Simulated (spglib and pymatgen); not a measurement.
```yaml
crystal:
  lattice:
    - [0.00000, 2.55199, 2.55199]
    - [2.55199, 0.00000, 2.55199]
    - [2.55199, 2.55199, 0.00000]
  atoms:
    - { symbol: Y, position: [0.00000, 0.00000, 0.00000] }
```

Problem. Compute the reciprocal basis b1, b2, b3 (a_i·b_j = 2π δ_ij).

Solution. rows in 1/Å:
```
-1.2310   1.2310   1.2310
 1.2310  -1.2310   1.2310
 1.2310   1.2310  -1.2310
```

Zone volume 7.462 Å⁻³.

Problem. How many irreducible k-points remain of a Γ-centred 12×12×12 mesh, with time reversal?

Solution. 72 of 1728.

Coordinates from mp-9 of the Materials Project (computed, not measured). By spglib and pymatgen, symprec 0.01 Å.
